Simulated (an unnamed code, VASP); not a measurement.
# AlZnNO (AlN/ZnO (10-10)): VASP beside the unnamed code

Wanted: the spread between two codes on one cell, functional and k mesh.

Calculated with the unnamed code; plane waves, with VASP 6.6.1 beside it; single point at LDA.

## 1. The structure

The cell holds 32 atoms: 8 Al, 8 N, 8 Zn and 8 O. Cell: a = 3.092 Å, b = 4.949 Å, c = 22.199 Å, α = 90.0°, β = 90.0°, γ = 90.0°. It derives from AlN. As first built, before any earlier steps moved the atoms (in the runner's words): superlattice of 16 atoms of AlN and 16 of ZnO on the AlN lattice. The structure's axis is c.

As a file:

```xyz
32
Lattice="3.0916 0.0000 0.0000 0.0000 4.9492 0.0000 0.0000 0.0000 22.1993" Properties=species:S:1:pos:R:3 pbc="T T T"
Al    0.0000    0.0223    0.0230
Al    0.0000    2.4398    1.7746
Al    1.5458    4.9317    2.6713
Al    1.5458    2.4531    4.4655
Al    0.0000    4.9278    5.3517
Al    0.0000    2.4571    7.1459
Al    1.5458    4.9144    8.0426
Al    1.5458    2.4970    9.7942
N     0.0000    1.8331    0.0413
N     0.0000    4.3320    1.7636
N     1.5458    1.8680    2.6892
N     1.5458    4.3439    4.4519
N     0.0000    1.8692    5.3653
N     0.0000    4.3426    7.1280
N     1.5458    1.8574    8.0536
N     1.5458    4.3077    9.7759
Zn    0.0000    4.8740   10.7286
Zn    0.0000    2.5031   12.6015
Zn    1.5458    4.9425   13.6589
Zn    1.5458    2.4578   15.4702
Zn    0.0000    4.9324   16.5464
Zn    0.0000    2.4679   18.3577
Zn    1.5458    0.0285   19.4151
Zn    1.5458    2.3994   21.2880
O     0.0000    1.9872   10.6744
O     0.0000    4.4355   12.6425
O     1.5458    1.9431   13.6032
O     1.5458    4.4025   15.5146
O     0.0000    1.9279   16.5020
O     0.0000    4.4177   18.4134
O     1.5458    1.9608   19.3740
O     1.5458    4.4618   21.3422
```

## 2. The unnamed code: single point, LDA

The unnamed code runs on its default PAW (the set named soft_2) files.

With cell and atoms fixed, the geometry can't cause a difference; cores, projectors, grids and the points listed under the comparison can.

input.yaml reads:

```yaml
crystal:
  lattice:
    - [3.091624127, 0.0, 0.0]
    - [0.0, 4.949249647, 0.0]
    - [0.0, 0.0, 22.199346389]
  atoms:
    - { symbol: Al, position: [0.0, 0.0045126909, 0.0010375049] }
    - { symbol: Al, position: [0.0, 0.4929625315, 0.0799378097] }
    - { symbol: Al, position: [0.5, 0.99646032, 0.1203334843] }
    - { symbol: Al, position: [0.5, 0.4956568795, 0.2011557986] }
    - { symbol: Al, position: [0.0, 0.9956568795, 0.2410736594] }
    - { symbol: Al, position: [0.0, 0.49646032, 0.3218959737] }
    - { symbol: Al, position: [0.5, 0.9929625315, 0.3622916483] }
    - { symbol: Al, position: [0.5, 0.5045126909, 0.4411919531] }
    - { symbol: "N", position: [0.0, 0.3703718143, 0.0018610802] }
    - { symbol: "N", position: [0.0, 0.8752849275, 0.0794437564] }
    - { symbol: "N", position: [0.5, 0.3774333707, 0.1211382453] }
    - { symbol: "N", position: [0.5, 0.8776816297, 0.2005410344] }
    - { symbol: "N", position: [0.0, 0.3776816297, 0.2416884236] }
    - { symbol: "N", position: [0.0, 0.8774333707, 0.3210912127] }
    - { symbol: "N", position: [0.5, 0.3752849275, 0.3627857016] }
    - { symbol: "N", position: [0.5, 0.8703718143, 0.4403683778] }
    - { symbol: Zn, position: [0.0, 0.9848006921, 0.4832836198] }
    - { symbol: Zn, position: [0.0, 0.5057547398, 0.5676510478] }
    - { symbol: Zn, position: [0.5, 0.9986352961, 0.6152839968] }
    - { symbol: Zn, position: [0.5, 0.4965982443, 0.6968757197] }
    - { symbol: Zn, position: [0.0, 0.9965982443, 0.7453539193] }
    - { symbol: Zn, position: [0.0, 0.4986352961, 0.8269456422] }
    - { symbol: Zn, position: [0.5, 0.0057547398, 0.8745785902] }
    - { symbol: Zn, position: [0.5, 0.4848006921, 0.9589460182] }
    - { symbol: O, position: [0.0, 0.4015122596, 0.4808428905] }
    - { symbol: O, position: [0.0, 0.8961910299, 0.5695000101] }
    - { symbol: O, position: [0.5, 0.39260904, 0.6127745215] }
    - { symbol: O, position: [0.5, 0.889534534, 0.6988765603] }
    - { symbol: O, position: [0.0, 0.389534534, 0.7433530787] }
    - { symbol: O, position: [0.0, 0.89260904, 0.8294551175] }
    - { symbol: O, position: [0.5, 0.3961910299, 0.8727296279] }
    - { symbol: O, position: [0.5, 0.9015122596, 0.9613867475] }
hamiltonian:
  xc: lda
  pseudopotentials: { kind: paw }
kpoints:
  mp_grid: { grid: [7, 5, 1] }
scf:
  occupations: { method: gaussian, width: 0.05 }
  n_extra_bands: 12
output:
  forces: true
  eigenvalues: true
```

Started as:

```bash
$ dft run input.yaml --threads 8 --pin off --max-ram 18432MiB --backend cpu --events-out ev --progress --plain --runs-dir out
```

Numbers of over 12 decimals in the logs are rounded to 6 here.

The program printed:

```text
Warning: the atoms were moved onto the symmetric positions of the space group found under crystal.symmetry.tolerance 1.0e-5 (fractional; no operation is sought that the atoms, as they stand in a round, miss by more than twice it, and no atom is moved by as much as it), and the run uses the moved positions. Before a round's move an operation carried an atom to 2.01e-6 Å from where it should land, the largest such dist [...]
scf.n_extra_bands = 12 over 104 filled bands (N_el = 208.0): the run solves 116 bands
Engine: dft, aarch64-unknown-linux-gnu
Pseudopotentials: kind: paw
Pseudopotential: Al, paw, valence charge 3, recommended cutoff 420 eV (normal), Al.paw
Pseudopotential: N, paw, valence charge 5, recommended cutoff 420 eV (normal), N.paw
Pseudopotential: Zn, paw, valence charge 12, recommended cutoff 420 eV (normal), Zn.paw
Pseudopotential: O, paw, valence charge 6, recommended cutoff 420 eV (normal), O.paw
Functional definition: SPW92
  exchange = slater_x
  correlation = pw_c
Crystal: 32 atoms, lattice volume = 339.677 Å³
Basis set: ecut = 420 eV, 6665 PW (Γ)
Bands: 116, of which v1, the nominal top of the filled ones, is band 104 counted from 1 (103 counted from 0)
Symmetry: 4 space group operations
Space group: Pmn21 (ITA 31), of the structure as read, at distance tolerance 7.0e-5 Å
k-points: 12 of 35 (time reversal used)
Non-local potential: Al, projectors of the file, l = 0: 2, l = 1: 2, l = 2: 1
Non-local potential: N, projectors of the file, l = 0: 2, l = 1: 2, l = 2: 1
Non-local potential: Zn, projectors of the file, l = 0: 2, l = 1: 2, l = 2: 3, l = 3: 1
Non-local potential: O, projectors of the file, l = 0: 2, l = 1: 2, l = 2: 1
PAW form: soft (Blöchl's): semilocal exchange-correlation on the pseudo side does not see the compensation charge
PAW frozen core: Al, regenerated for the run's functional, and the local potential with it (the file was generated under x = pbe(κ = 0.804, μ = 0.219515), c = pbe(β = 0.066725))
PAW frozen core: N, regenerated for the run's functional, and the local potential with it (the file was generated under x = pbe(κ = 0.804, μ = 0.219515), c = pbe(β = 0.066725))
PAW frozen core: Zn, regenerated for the run's functional, and the local potential with it (the file was generated under x = pbe(κ = 0.804, μ = 0.219515), c = pbe(β = 0.066725))
PAW frozen core: O, regenerated for the run's functional, and the local potential with it (the file was generated under x = pbe(κ = 0.804, μ = 0.219515), c = pbe(β = 0.066725))
PAW one-centre angular grid: Al, 110 points (default); XC on 64 Gauss nodes
PAW one-centre angular grid: N, 110 points (default); XC on 64 Gauss nodes
PAW one-centre angular grid: Zn, 590 points (default); XC on 64 Gauss nodes
PAW one-centre angular grid: O, 110 points (default); XC on 64 Gauss nodes
Initial density: superposition of atomic densities (neutral atoms: chi_scale 0, normalization atom), corrected by the library's trained network
Initial wavefunctions: pseudopotential atomic-orbital guess
Functional: x = slater, c = lda
SCF iter   1: F=—  HF=-37534.344667 eV  |F-HF|=—  |Δ(HF+E_count)|=         —  Δρ=1.44e-2  dr2=6.50e-1  ethr=1.77e-3  ⟨swp⟩=7.6  Hψ=6633  notcnv=0  defer=10
preconditioner: auto → Resta (q_TF=auto, 2.514 Å⁻¹)  ε∞=7.7  [insulator: Δε(μ)=0.346 eV  Ē_g=11.216 eV  σ=0.050 eV  W_gap=1.00  n_scr=88 (ndim 8)  ℏωp=29.1 eV  f_vac=0.002  D(μ)=0.00/eV (n_scr^D=0)  ε∞_Penn≈7.7]
SCF iter   2: F=—  HF=-37534.160365 eV  |F-HF|=—  |Δ(HF+E_count)|=   1.84e-1  Δρ=3.70e-3  dr2=3.46e-2  ethr=3.12e-4  ⟨swp⟩=2.2  Hψ=2933  notcnv=0  defer=77
SCF iter   3: F=—  HF=-37534.150981 eV  |F-HF|=—  |Δ(HF+E_count)|=   9.38e-3  Δρ=1.97e-3  dr2=1.20e-2  ethr=1.66e-5  ⟨swp⟩=2.3  Hψ=2470  notcnv=0  defer=77
SCF iter   4: F=—  HF=-37534.147417 eV  |F-HF|=—  |Δ(HF+E_count)|=   3.56e-3  Δρ=7.13e-4  dr2=1.68e-3  ethr=5.76e-6  ⟨swp⟩=2.0  Hψ=2353  notcnv=0  defer=77
SCF iter   5: F=—  HF=-37534.146702 eV  |F-HF|=—  |Δ(HF+E_count)|=   7.14e-4  Δρ=2.30e-4  dr2=3.70e-4  ethr=8.08e-7  ⟨swp⟩=2.0  Hψ=2393  notcnv=0  defer=77
SCF iter   6: F=—  HF=-37534.146604 eV  |F-HF|=—  |Δ(HF+E_count)|=   9.80e-5  Δρ=1.41e-4  dr2=1.11e-4  ethr=1.78e-7  ⟨swp⟩=2.0  Hψ=2329  notcnv=0  defer=77
SCF iter   7: F=—  HF=-37534.146577 eV  |F-HF|=—  |Δ(HF+E_count)|=   2.68e-5  Δρ=3.47e-5  dr2=4.59e-6  ethr=5.35e-8  ⟨swp⟩=2.0  Hψ=2310  notcnv=0  defer=77
SCF iter   8: F=—  HF=-37534.146642 eV  |F-HF|=—  |Δ(HF+E_count)|=   6.50e-5  Δρ=2.26e-5  dr2=1.52e-6  ethr=2.21e-9  ⟨swp⟩=2.0  Hψ=2596  notcnv=0  defer=77
SCF iter   9: F=—  HF=-37534.146642 eV  |F-HF|=—  |Δ(HF+E_count)|=   2.41e-7  Δρ=7.15e-6  dr2=1.63e-7  ethr=7.33e-10  ⟨swp⟩=2.0  Hψ=2543  notcnv=0  defer=77
SCF iter  10: F=-37534.146642 eV  HF=-37534.146642 eV  |F-HF|=5.29e-8  |Δ(HF+E_count)|=   4.79e-8  Δρ=4.14e-6  dr2=4.12e-8  ethr=4.81e-11  ⟨swp⟩=10.9  Hψ=7106  notcnv=0
SCF 1 converged in 10 iterations: F = -37534.146642 eV  dr2 = 4.12e-8
  greatest PAW one-centre occupation: 0.988 electrons in one spin orbital (limit 2), on the Zn atom at site 17 (counted from 0), in its partial waves of l = 2
SCF converged after 10 iterations
Free energy (F): -37534.146642 eV
Harris-Foulkes:  -37534.146642 eV  (|F-HF|=5.29e-8)
Internal energy: -37534.146617 eV  (E = F + TS)
E sigma→0 (E₀):  -37534.146630 eV
Entropy (-TS):   -0.000025 eV (-0.001 meV/atom)
Fermi energy:    8.907118 eV
--- Per-component energies (eV) ---
  E_band       = 412.660097
  E_kinetic    = 3733.432607
  E_local      = -44912.584998  (includes V_loc(G=0)·N_el)
  E_nonlocal   = 5833.922908
  E_hartree    = 20756.716129
  E_xc         = -2469.005671
  E_vxc        = -2035.124669  (∫ρ·V_xc dr)
  E_paw        = -19751.080121  (= ΣΔE_a)
  E_vpaw       = -3720.429245  (= ΣTr[D̂ρ^β])
  E_aug_tail   = 0.017886  (compensation charges beyond the density's cutoff)
  E_ewald      = -739.883944
  E_core_change = 14.318587  (= ΣΔE_core)
  E_smearing   = -0.000025  (= −TS)
  E_closure    = 0.000000  (closes the sum)
  Σ components = -37534.146642   (vs F -37534.146642, Δ=0.00e0)
--- Forces (eV/Å), atoms counted from 1 ---
  atom   1  Al    -0.00000000     0.01207461    -0.00413189
  atom   2  Al    -0.00000000    -0.00817745     0.01593376
  atom   3  Al    -0.00000000    -0.01830640     0.02919316
  atom   4  Al     0.00000000    -0.00675510     0.01938077
  atom   5  Al     0.00000000    -0.00675510    -0.01938077
  atom   6  Al    -0.00000000    -0.01830640    -0.02919316
  atom   7  Al    -0.00000000    -0.00817745    -0.01593376
  atom   8  Al    -0.00000000     0.01207461     0.00413189
  atom   9  N     -0.00000000    -0.00223142    -0.02467156
  atom  10  N      0.00000000     0.00629276    -0.03768118
  atom  11  N     -0.00000000    -0.02603779     0.00591835
  atom  12  N      0.00000000    -0.00190297    -0.01021162
  atom  13  N      0.00000000    -0.00190297     0.01021162
  atom  14  N      0.00000000    -0.02603779    -0.00591835
  atom  15  N      0.00000000     0.00629276     0.03768118
  atom  16  N     -0.00000000    -0.00223142     0.02467156
  atom  17  Zn    -0.00000000    -0.01306590    -0.03069965
  atom  18  Zn    -0.00000000     0.01562299     0.04558460
  atom  19  Zn    -0.00000000     0.01450153    -0.01334893
  atom  20  Zn    -0.00000000     0.02979880     0.02708611
  atom  21  Zn    -0.00000000     0.02979880    -0.02708611
  atom  22  Zn    -0.00000000     0.01450153     0.01334893
  atom  23  Zn    -0.00000000     0.01562299    -0.04558460
  atom  24  Zn    -0.00000000    -0.01306590     0.03069965
  atom  25  O     -0.00000000     0.00362665     0.02040062
  atom  26  O     -0.00000000    -0.02385145     0.04342876
  atom  27  O     -0.00000000     0.00740324    -0.00101730
  atom  28  O     -0.00000000     0.01099611     0.01510169
  atom  29  O      0.00000000     0.01099611    -0.01510169
  atom  30  O     -0.00000000     0.00740324     0.00101730
  atom  31  O      0.00000000    -0.02385145    -0.04342876
  atom  32  O      0.00000000     0.00362665    -0.02040062
  max |Σ_I F_I| component: 2.36e-5 eV/Å
--- Band table (eV; the first three rows and the last of 12) ---
  k-point 0: bands = [... 100 lower, 7.5604, 7.6266, 8.7957, 8.7980, 9.0097, 10.2051, 11.2621, 12.4196, ... 8 higher]
  k-point 1: bands = [... 100 lower, 7.4703, 7.5610, 8.7534, 8.7560, 9.5972, 10.5462, 11.5372, 12.4035, ... 8 higher]
  k-point 2: bands = [... 100 lower, 7.5129, 7.5493, 8.6865, 8.6879, 10.7320, 11.3480, 11.9427, 11.9803, ... 8 higher]
  k-point 11: bands = [... 100 lower, 6.7528, 6.7677, 6.9178, 6.9320, 12.6079, 12.6576, 12.8363, 13.1453, ... 8 higher]
```

Elapsed: 20 s, on 8 threads of Arm Neoverse N1, shared host; peak memory 1.7 GiB.

## 3. VASP: single point, LDA

The same cell, functional (in two slightly different forms), mesh and smearing now go to VASP, with its own data sets and cutoff.

Lines of VASP's logs that name or quote its potential files are left out.

INCAR reads:

```
SYSTEM = AlZnNO
PREC = Accurate
ENCUT = 520
EDIFF = 1E-06
NELM = 120
ISMEAR = 0
SIGMA = 0.05
LREAL = Auto
ALGO = Normal
GGA = CA
NBANDS = 128
LASPH = .TRUE.
LORBIT = 11
LWAVE = .FALSE.
LCHARG = .TRUE.
KPAR = 4
NCORE = 2
LVHAR = .TRUE.
NEDOS = 1500
```

POSCAR reads:

```
AlZnNO
1.0
    3.0916241270      0.0000000000      0.0000000000
    0.0000000000      4.9492496470      0.0000000000
    0.0000000000      0.0000000000     22.1993463890
Al N Zn O
8 8 8 8
Direct
    0.0000000000      0.0045126909      0.0010375049
    0.0000000000      0.4929625315      0.0799378097
    0.5000000000      0.9964603200      0.1203334843
    0.5000000000      0.4956568795      0.2011557986
    0.0000000000      0.9956568795      0.2410736594
    0.0000000000      0.4964603200      0.3218959737
    0.5000000000      0.9929625315      0.3622916483
    0.5000000000      0.5045126909      0.4411919531
    0.0000000000      0.3703718143      0.0018610802
    0.0000000000      0.8752849275      0.0794437564
    0.5000000000      0.3774333707      0.1211382453
    0.5000000000      0.8776816297      0.2005410344
    0.0000000000      0.3776816297      0.2416884236
    0.0000000000      0.8774333707      0.3210912127
    0.5000000000      0.3752849275      0.3627857016
    0.5000000000      0.8703718143      0.4403683778
    0.0000000000      0.9848006921      0.4832836198
    0.0000000000      0.5057547398      0.5676510478
    0.5000000000      0.9986352961      0.6152839968
    0.5000000000      0.4965982443      0.6968757197
    0.0000000000      0.9965982443      0.7453539193
    0.0000000000      0.4986352961      0.8269456422
    0.5000000000      0.0057547398      0.8745785902
    0.5000000000      0.4848006921      0.9589460182
    0.0000000000      0.4015122596      0.4808428905
    0.0000000000      0.8961910299      0.5695000101
    0.5000000000      0.3926090400      0.6127745215
    0.5000000000      0.8895345340      0.6988765603
    0.0000000000      0.3895345340      0.7433530787
    0.0000000000      0.8926090400      0.8294551175
    0.5000000000      0.3961910299      0.8727296279
    0.5000000000      0.9015122596      0.9613867475
```

KPOINTS reads:

```
Automatic mesh
0
Gamma
7 5 1
0 0 0
```

The projector-augmented-wave data sets are Al, N, Zn and O (LDA family, release 64).

Started as:

```bash
$ mpirun -np 8 vasp_std
```

The program printed:

```text
[banner, memory and clock lines left out]
running    8 mpi-ranks, on    1 nodes
[...]
LDA part: xc-table for (Slater(with rela. corr.)+CA(PZ))
 , standard interpolation
 POSCAR, INCAR and KPOINTS ok, starting setup
[...]
entering main loop
       N       E                     dE             d eps       ncg     rms          rms(c)
DAV:   1     0.247670803507E+04    0.24767E+04   -0.90198E+04  3072   0.201E+03
DAV:   2     0.314722700582E+03   -0.21620E+04   -0.20328E+04  3088   0.547E+02
DAV:   3    -0.198518024170E+03   -0.51324E+03   -0.48898E+03  3296   0.232E+02
DAV:   4    -0.248850503899E+03   -0.50332E+02   -0.49669E+02  3584   0.787E+01
[...]
DAV:  18    -0.215483109620E+03    0.23047E-05   -0.16676E-05  3848   0.265E-02    0.143E-02
DAV:  19    -0.215483107432E+03    0.21882E-05   -0.76048E-06  3688   0.214E-02    0.683E-03
DAV:  20    -0.215483107166E+03    0.26555E-06   -0.26330E-06  2216   0.918E-03
   1 F= -.21548311E+03 E0= -.21548310E+03  d E =-.213150E-04
```

Parts of OUTCAR (step 3):

```text
  Total        9.0728760     10.8202515      0.3255877      0.0000000      0.0000000      0.0000000
  in kB       42.7946347     51.0365960      1.5357213      0.0000000      0.0000000      0.0000000
  external PRESSURE =      31.7889840 kB  Pullay stress =       0.0000000 kB

 POSITION                                       TOTAL-FORCE (eV/Angst)
 -----------------------------------------------------------------------------------
      0.00000      0.02233      0.02303         0.000000     -0.006372      0.001582
      0.00000      2.43979      1.77457         0.000000     -0.004327      0.025407
      1.54581      4.93173      2.67132         0.000000     -0.022849      0.027564
      1.54581      2.45313      4.46553         0.000000     -0.006380      0.021342
      0.00000      4.92775      5.35168         0.000000     -0.006380     -0.021342
      0.00000      2.45711      7.14588         0.000000     -0.022849     -0.027564
      1.54581      4.91442      8.04264         0.000000     -0.004327     -0.025407
      1.54581      2.49696      9.79417         0.000000     -0.006372     -0.001582
      0.00000      1.83306      0.04131         0.000000      0.000742      0.007339
      0.00000      4.33200      1.76360         0.000000     -0.001554     -0.028005
      1.54581      1.86801      2.68919         0.000000     -0.022481      0.005054
      1.54581      4.34387      4.45188         0.000000     -0.002501     -0.009062
      0.00000      1.86924      5.36533         0.000000     -0.002501      0.009062
      0.00000      4.34264      7.12802         0.000000     -0.022481     -0.005054
[...]
-----------------------------------------------------------------------------------
    total drift:                                0.000000      0.012757     -0.022704

  FREE ENERGIE OF THE ION-ELECTRON SYSTEM (eV)
  ---------------------------------------------------
  free  energy   TOTEN  =      -215.4831071663 eV

  energy  without entropy=     -215.4830858512  energy(sigma->0) =     -215.48309651

[... 3 further parts left out ...]
[key lines of the parts left out:]
E-fermi :   5.1394
```

The run ends at a pressure of 3.18 GPa, with forces up to 0.036 eV/Å.

## 4. Differences

Known differences besides the potentials themselves: the two LDA forms differ slightly; the cutoff is 420 eV in the unnamed code and 520 eV in VASP (PREC = Accurate, projectors in real space); VASP's log shows a relativistic correction to its local exchange, the unnamed code's none. Total energies have different zeros and are not compared.

Both answers:

```csv
quantity,unnamed code,VASP,difference
gap on the k mesh (eV),0.212,0.215,-0.003
```

At this near-relaxed geometry the largest component of a force difference is 35 meV/Å. A gap on the mesh is an upper bound, since the band edges may lie between its points.

## 5. Results

```json
{
 "difference in gap on the k mesh (single point, LDA)": "-0.0034 eV",
 "r.m.s. force difference (single point, LDA)": "12 meV/Å"
}
```

What this shows: The r.m.s. force difference is 12 meV/Å (single point, LDA), at about the 12 meV/Å picked in this series as the mark of a large difference. Such differences can come from data sets, numerical settings and the points named under the comparisons, not from the functional's error against experiment.

[Lines on the potential files, build, host, timing and source positions are cut from VASP's logs without a mark.]

[Logs are printed without paths, hosts, clocks, repeated set-up lines and the standing remarks that a program may print on its own settings, such as how far it seeks lower states.]

[Hosts, paths, dates, database ids (printed as entryN), source tags and the programs' standing remarks are cut or masked in the printed files.]
